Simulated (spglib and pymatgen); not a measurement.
SbCl3F2: tetragonal, a = 13.0483 Å, b = 13.0483 Å, c = 7.1060 Å, α = 90.00°, β = 90.00°, γ = 90.00°.

**Question.** Compute d for (3 -1 3) and (-2 3 -1) and their interplanar angle.

**Answer.** d(3 -1 3) = 2.054 Å, d(-2 3 -1) = 3.225 Å, angle between normals 138.1°; both lie in the zone [-8 -3 7].

**Question.** Give the spacings of the planes (1 -2 2) and (100) and the angle between them.

**Answer.** d(1 -2 2) = 3.035 Å, d(100) = 13.048 Å, angle between normals 76.6°; both lie in the zone [011].

**Question.** Give the spacings of the planes (-2 2 1) and (-2 0 3) and the angle between them.

**Answer.** d(-2 2 1) = 3.869 Å, d(-2 0 3) = 2.226 Å, angle between normals 44.4°; both lie in the zone [322].

Structure: Materials Project mp-29391, relaxed with DFT. Worked out with spglib and pymatgen to 0.01 Å.
